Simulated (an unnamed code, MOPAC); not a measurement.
System: CH3Si (charge -1, singlet). SMILES: [CH-]=[SiH2]

Atoms: C1, Si2, H3, H4, H5. Bonds: C1-Si2, C1-H3, Si2-H4, Si2-H5.

Bond lengths (Å) and angles (degrees) optimised at PM6 with MOPAC; PM7 with MOPAC; MNDO with MOPAC; HF/3-21G with the unnamed code; B3LYP/6-31G* with the unnamed code; MP2/6-31G* with the unnamed code, each started from the B3LYP-D3(BJ)/def2-TZVP structure (unnamed code) of the last column. A row stands for all coordinates that are equal there. 6-31G* holds six Cartesian d functions. No wavenumbers were computed at MNDO, MP2/6-31G*, so these may be saddle points.

| coordinate | PM6 | PM7 | MNDO | HF/3-21G | B3LYP/6-31G* | MP2/6-31G* | B3LYP-D3(BJ)/def2-TZVP |
|---|---|---|---|---|---|---|---|
| C1-Si2 | 1.580 | 1.515 | 1.516 | 1.762 | 1.727 | 1.717 | 1.716 |
| C1-H3 | 1.037 | 1.040 | 1.055 | 1.101 | 1.110 | 1.106 | 1.103 |
| Si2-H4 | 1.476 | 1.464 | 1.419 | 1.520 | 1.539 | 1.539 | 1.524 |
| Si2-H5 | 1.476 | 1.464 | 1.419 | 1.501 | 1.507 | 1.505 | 1.498 |
| Si2-C1-H3 | 180.0 | 180.0 | 180.0 | 114.5 | 113.3 | 116.0 | 113.0 |
| C1-Si2-H4 | 127.7 | 127.4 | 128.6 | 132.7 | 138.1 | 140.0 | 135.5 |
| C1-Si2-H5 | 127.7 | 127.4 | 128.6 | 120.3 | 118.6 | 117.9 | 120.5 |
| H4-Si2-H5 | 104.7 | 105.1 | 102.9 | 107.0 | 103.3 | 102.2 | 104.1 |

Mean signed difference of all 4 bond lengths from B3LYP-D3(BJ)/def2-TZVP: PM6 -0.068 Å, PM7 -0.089 Å, MNDO -0.108 Å, HF/3-21G 0.011 Å, B3LYP/6-31G* 0.010 Å, MP2/6-31G* 0.006 Å.
